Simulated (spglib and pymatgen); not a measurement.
Data:

```xyz
31
Lattice="-3.8416 3.8416 9.0851 3.8416 -3.8416 9.0851 3.8416 3.8416 -9.0851" Properties=species:S:1:pos:R:3 pbc="T T T"
K      2.5735    -2.5735     7.1809
K      1.2681     1.2681     1.9042
K     -2.5735     2.5735     7.1809
K      2.5735     2.5735    10.9893
K      0.0000     3.8416     4.5425
K      3.8416     0.0000     4.5425
K      0.0000     3.8416     0.0000
K      3.8416     0.0000     0.0000
K      0.0000     0.0000     5.2548
K      0.0000     0.0000    12.9154
K      0.0000     0.0000     9.0851
Mn     5.6633     2.0199     2.1295
Mn     2.0199     2.0199    -2.1295
Mn     2.0199     5.6633     2.1295
Mn     1.8217     1.8217     6.9555
O      2.4556    -2.4556     9.8046
O      1.3860     1.3860    -0.7195
O     -2.4556     2.4556     9.8046
O      2.4556     2.4556     8.3655
O      1.2839    -1.2839     3.4578
O      2.5577     2.5577     5.6273
O     -1.2839     1.2839     3.4578
O      1.2839     1.2839    14.7124
O      4.0037     1.7210     2.1641
O      1.7210     3.6795    -2.1641
O     -0.1621     2.1206    11.2492
O      2.1206     0.1621     6.9210
O      0.1621     2.1206     6.9210
O      1.7210     4.0037     2.1641
O      3.6795     1.7210    -2.1641
O      2.1206    -0.1621    11.2492
```

Determine the space group and list the independent atoms.

Tetragonal, point group -42m, Pearson symbol tI62; the primitive cell holds 31 atoms. Sites, in one of the equivalent choices of origin:

Space group I-42m (No. 121); a = 7.6832 Å, b = 7.6832 Å, c = 18.1702 Å, α = 90.00°, β = 90.00°, γ = 90.00°

```
atom  site  symmetry       x       y       z
----  ----  --------  ------  ------  ------
K       8i       ..m  0.1651  0.1651  0.1048
K       4d      -4..  0.0000  0.5000  0.2500
K       4c      222.  0.0000  0.5000  0.0000
K       4e      2.mm  0.0000  0.0000  0.2892
K       2b      -42m  0.0000  0.0000  0.5000
Mn      8i       ..m  0.2371  0.2371  0.3828
O       8i       ..m  0.3196  0.3196  0.4604
O       8i       ..m  0.3329  0.3329  0.3097
O      16j         1  0.0211  0.2760  0.3809
```

The structure is the DFT-relaxed one (GGA, GGA+U or r2SCAN) of Materials Project entry mp-775539. Analysis: spglib and pymatgen, 0.01 Å.
